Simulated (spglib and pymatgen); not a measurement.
Hf$_{7}$As$_{4}$: monoclinic, a = 16.2459 Å, b = 3.6124 Å, c = 15.0132 Å, α = 90.00°, β = 104.41°, γ = 90.00°.

Task: Give the spacings of the planes (301) and (-1 3 -1) and the angle between them.

Result: d(301) = 4.583 Å, d(-1 3 -1) = 1.195 Å, angle between normals 96.7°; both lie in the zone [-3 2 9].

Task: Give the spacings of the planes (-2 1 1) and (1 2 -1) and the angle between them.

Result: d(-2 1 1) = 3.276 Å, d(1 2 -1) = 1.787 Å, angle between normals 32.7°; both lie in the zone [-3 -1 -5].

Task: Give the spacings of the planes (323) and (321) and the angle between them.

Result: d(323) = 1.571 Å, d(321) = 1.680 Å, angle between normals 12.2°; both lie in the zone [-2 3 0].

Coordinates from mp-1192251 of the Materials Project (computed, not measured). By spglib and pymatgen, symprec 0.01 Å.
